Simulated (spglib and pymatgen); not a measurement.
```
K2LiCuF6
1.0
    0.00000     4.04985     4.04985
    4.04985     0.00000     4.04985
    4.04985     4.04985     0.00000
K Li Cu F
2 1 1 6
Cartesian
  2.02492   2.02492   2.02492
  6.07477   6.07477   6.07477
  4.04985   4.04985   4.04985
  0.00000   0.00000   0.00000
  1.93996   4.04984   4.04984
  6.15973   4.04985   4.04985
  4.04985   1.93996   4.04985
  4.04985   6.15973   4.04985
  4.04985   4.04985   1.93996
  4.04985   4.04985   6.15973
```

### Question
Reduce this cell to its standard setting and name the space group.

### Answer
Cubic, point group m-3m, Pearson symbol cF40; the primitive cell holds 10 atoms. Sites, in one of the equivalent choices of origin:

Space group Fm-3m (No. 225); a = b = c = 8.100 Å, α = β = γ = 90.00°

```tsv
atom	site	symmetry	x	y	z
K	8c	-43m	0.2500	0.2500	0.2500
Li	4b	m-3m	0.5000	0.5000	0.5000
Cu	4a	m-3m	0.0000	0.0000	0.0000
F	24e	4m.m	0.0000	0.0000	0.2395
```

Structure: Materials Project mp-1207213, relaxed with DFT. (spglib and pymatgen; tolerance 0.01 Å.)
